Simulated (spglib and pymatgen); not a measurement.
Space group Pmmn, origin choice 1 (No. 59); a = 3.6347 Å, b = 11.4193 Å, c = 6.3249 Å, α = 90.00°, β = 90.00°, γ = 90.00°

| atom | site | symmetry | x | y | z |
|---|---|---|---|---|---|
| V | 4e | m.. | 0.5000 | 0.3511 | 0.0840 |
| O | 2a | mm2 | 0.0000 | 0.0000 | 0.0151 |
| O | 4e | m.. | 0.0000 | 0.1398 | 0.6631 |
| O | 4e | m.. | 0.0000 | 0.3184 | 0.0086 |

**Question.** With the formal charges V +5, O -2, give the electrostatic site potentials and the Ewald energy per formula unit.

**Answer.** Ewald energy -396.27 eV per V2O5 (-38234 kJ/mol). Potentials: V (4e) -48.71 V, O (2a) 32.26 V, O (4e at 0.000, 0.140, 0.663) 24.11 V, O (4e at 0.000, 0.318, 0.009) 36.12 V (zero of potential: the cell average). This is the point-charge term alone, without repulsion, polarisation or covalency.

Structure: Materials Project mp-754670, relaxed with DFT. Worked out with spglib and pymatgen to 0.01 Å.
